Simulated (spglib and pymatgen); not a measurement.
Rb2MnTe2 structure problem

The cell below is in an arbitrary setting: basis, origin, orientation and order of atoms are not standard.

```xyz
10
Lattice="-3.7669 -6.8605 4.5333 5.1785 -8.1280 4.1093 -0.7894 -7.9814 10.9041" Properties=species:S:1:pos:R:3 pbc="T T T"
Mn     0.0928   -14.8709    14.3700
Mn    -1.3960   -14.3105    11.1846
Rb    -0.2790   -18.2297    15.9427
Rb    -1.0242   -10.9517     9.6119
Rb    -3.1959   -13.1226    14.2247
Rb     1.8927   -16.0588    11.3299
Te     2.5863   -15.9084    15.0120
Te     0.2548   -12.6650    12.6925
Te    -0.1226    -6.4124     6.0094
Te     2.2089    -9.6559     8.3289
```

Question: What is the symmetry of this crystal? Give space group, standard cell and sites.

Answer: Orthorhombic, point group mmm, Pearson symbol oI20; the primitive cell holds 10 atoms. Sites, in one of the equivalent choices of origin:

Space group Ibam (No. 72); a = 7.685 Å, b = 14.746 Å, c = 7.121 Å, α = 90.00°, β = 90.00°, γ = 90.00°

```
atom  site  symmetry       x       y       z
----  ----  --------  ------  ------  ------
Rb      8j       ..m  0.3244  0.1440  0.0000
Mn      4a       222  0.0000  0.0000  0.2500
Te      8j       ..m  0.3086  0.3956  0.0000
```

Structure: Materials Project mp-8720, relaxed with DFT. By spglib and pymatgen, symprec 0.01 Å.
